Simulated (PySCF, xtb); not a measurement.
Homolysis of single bonds, series Al Br-H. Isolated molecules, 0 K electronic values unless said otherwise. Strings in code marks are SMILES.

Quantity: homolytic bond dissociation enthalpy at 298 K (no spin–orbit term), in kcal/mol. Enthalpy corrections at 298 K come from GFN2-xTB frequencies (xtb).

A: Al–Br bond of `[AlH2][Br]`, giving `[AlH2]` and `[Br]`
B: Br–Al bond of `[Br][Al]([Br])[Br]`, giving `[Br]` and `[Br][Al][Br]`
C: Br–Al bond of `[Br][AlH][Br]`, giving `[AlH][Br]` and `[Br]`

### Question
Order them by homolytic bond dissociation enthalpy at 298 K (no spin–orbit term) (lowest first) at the level B3LYP/3-21G // r2SCAN-D4/def2-TZVP (PySCF).

### Answer
B (85.3 kcal/mol), C (88.7 kcal/mol), A (91.6 kcal/mol)
